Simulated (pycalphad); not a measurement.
An equivalent pycalphad script:

```python
from pycalphad import Database, equilibrium, calculate, variables as v
import numpy as np
db = Database('COST507.tdb')
comps = ['MG', 'CU', 'ZN', 'VA']
phases = ['BCC_B2', 'CUMG2', 'CUZN_GAMMA', 'FCC_A1', 'HCP_A3', 'HCP_ZN', 'LAVES_C14', 'LAVES_C15', 'LAVES_C36', 'LIQUID', 'MG2ZN11', 'MG2ZN3', 'MG7ZN3', 'MGZN', 'MGZN2']
eq = equilibrium(db, comps, phases, {v.X('CU'): 0.0047, v.X('ZN'): 0.0027, v.T: np.arange(1050, 349, -25), v.P: 101325, v.N: 1}, output=['HM', 'SM'])
```

Computed with pycalphad from the COST 507 light-alloy database (1999), at 1 atm. The data set is of 1999 and partly superseded. Phase fractions are per mole of atoms. Diffusion is slow at the low end, where real alloys seldom reach equilibrium.

Results at three of the temperatures:

```
T = 875.00 K, P = 101325 Pa, N = 1 mol of atoms
G = -38682 J/mol, H = 16985 J/mol, S = 63.62 J/(mol K)  (SER reference)
chemical potentials (J/mol): Mg -38342, Cu -80768, Zn -90407
phase             fraction      x(Mg)      x(Cu)      x(Zn)
HCP_A3              0.8909     0.9987   0.000175     0.0011
LIQUID              0.1091     0.9428     0.0417     0.0156
```

```
T = 850.00 K, P = 101325 Pa, N = 1 mol of atoms
G = -37108 J/mol, H = 15874 J/mol, S = 62.33 J/(mol K)  (SER reference)
chemical potentials (J/mol): Mg -36797, Cu -74837, Zn -85887
phase             fraction      x(Mg)      x(Cu)      x(Zn)
HCP_A3              0.9310     0.9983   0.000251     0.0014
LIQUID              0.0690     0.9151     0.0647     0.0202
```

```
T = 725.00 K, P = 101325 Pa, N = 1 mol of atoms
G = -29653 J/mol, H = 11514 J/mol, S = 56.78 J/(mol K)  (SER reference)
chemical potentials (J/mol): Mg -29421, Cu -56811, Zn -67729
phase             fraction      x(Mg)      x(Cu)      x(Zn)
HCP_A3              0.9869     0.9969   0.000341     0.0027
CUMG2               0.0131     0.6667     0.3333       none
```

Changes of the phase set, refined by bisection:

```csv
T (K),phases above,phases below
917.0,LIQUID,HCP_A3 + LIQUID
742.5,HCP_A3 + LIQUID,CUMG2 + HCP_A3 + LIQUID
734.4,CUMG2 + HCP_A3 + LIQUID,CUMG2 + HCP_A3
587.4,CUMG2 + HCP_A3,CUMG2 + HCP_A3 + LAVES_C15
```

Database names, with the compositions (at.%) that they take in these runs: CUMG2: Mg 67 Cu 33; LAVES_C15: Zn 34-36 Mg 33 Cu 30-33. HCP_A3 is hcp. An entry "none" or "no" means that the model of the phase leaves that element out.
